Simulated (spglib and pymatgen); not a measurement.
Space group R-3m, hexagonal axes (No. 166); a = b = 3.7672 Å, c = 18.7726 Å, α = β = 90.00°, γ = 120.00°

| atom | site | symmetry | x | y | z |
|---|---|---|---|---|---|
| Ho | 6c | 3m | 0.0000 | 0.0000 | 0.2586 |
| O | 6c | 3m | 0.0000 | 0.0000 | 0.3787 |
| F | 6c | 3m | 0.0000 | 0.0000 | 0.1304 |

### Question
List all atoms of the conventional cell.

### Answer
18 atoms, in fractional coordinates:

```csv
atom,x,y,z
Ho,0.0000,0.0000,0.2586
Ho,0.0000,0.0000,0.7414
Ho,0.3333,0.6667,0.4081
Ho,0.3333,0.6667,0.9253
Ho,0.6667,0.3333,0.0747
Ho,0.6667,0.3333,0.5919
O,0.0000,0.0000,0.3787
O,0.0000,0.0000,0.6213
O,0.3333,0.6667,0.0454
O,0.3333,0.6667,0.2880
O,0.6667,0.3333,0.7120
O,0.6667,0.3333,0.9546
F,0.0000,0.0000,0.1304
F,0.0000,0.0000,0.8696
F,0.3333,0.6667,0.5363
F,0.3333,0.6667,0.7971
F,0.6667,0.3333,0.2029
F,0.6667,0.3333,0.4637
```

Structure: Materials Project mp-1072114, relaxed with DFT. (spglib and pymatgen; tolerance 0.01 Å.)
